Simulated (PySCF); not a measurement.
Input for PySCF: R-HF/STO-3G on C4H8 (SMILES C=CCC).

```python
from pyscf import gto, scf, dft, mp
from pyscf.data.elements import chemcore

mol = gto.M(
    atom='''
    C     1.99324347   -0.11676685   -0.02673202
    C     0.79239392    0.06717673   -0.55998258
    C    -0.40525806    0.59903126    0.16507111
    C    -1.56898681   -0.39761367    0.18608899
    H     2.19505227    0.12806462    1.01037339
    H     2.81789177   -0.51492432   -0.60394422
    H     0.63369912   -0.19600253   -1.60373236
    H    -0.12442259    0.86792819    1.18657329
    H    -0.73935600    1.52162137   -0.32283238
    H    -2.43908896    0.02602083    0.69069821
    H    -1.87006653   -0.67043821   -0.82786234
    H    -1.28510161   -1.31409741    0.70628090
    ''',
    basis='sto-3g',
    charge=0, spin=0, verbose=3, max_memory=1800)
mf = scf.RHF(mol)
mf.conv_tol = 1e-8
mf.max_cycle = 100
mf.kernel()
if not mf.converged:
    mf = mf.newton().run(mf.mo_coeff, mf.mo_occ)
```

Program output:

```
converged SCF energy = -154.238903822978
```

The run converged.

Cost: about 0.22 core-seconds (a rough figure).
